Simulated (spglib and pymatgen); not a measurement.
Space group P6/mmm (No. 191); a = 5.5548 Å, b = 5.5548 Å, c = 5.5396 Å, α = 90.00°, β = 90.00°, γ = 120.00°

```tsv
atom	site	symmetry	x	y	z
Na	1b	6/mmm	0.0000	0.0000	0.5000
Na	1a	6/mmm	0.0000	0.0000	0.0000
B	2d	-6m2	0.3333	0.6667	0.5000
Pt	6i	2mm	0.5000	0.5000	0.2420
```

**Question.** Expand the sites to the full conventional cell.

**Answer.** 10 atoms, in fractional coordinates:

| atom | x | y | z |
|---|---|---|---|
| Na | 0.0000 | 0.0000 | 0.5000 |
| Na | 0.0000 | 0.0000 | 0.0000 |
| B | 0.3333 | 0.6667 | 0.5000 |
| B | 0.6667 | 0.3333 | 0.5000 |
| Pt | 0.0000 | 0.5000 | 0.2420 |
| Pt | 0.0000 | 0.5000 | 0.7580 |
| Pt | 0.5000 | 0.0000 | 0.2420 |
| Pt | 0.5000 | 0.0000 | 0.7580 |
| Pt | 0.5000 | 0.5000 | 0.2420 |
| Pt | 0.5000 | 0.5000 | 0.7580 |

Coordinates from mp-28614 of the Materials Project (computed, not measured). Analysis: spglib and pymatgen, 0.01 Å.
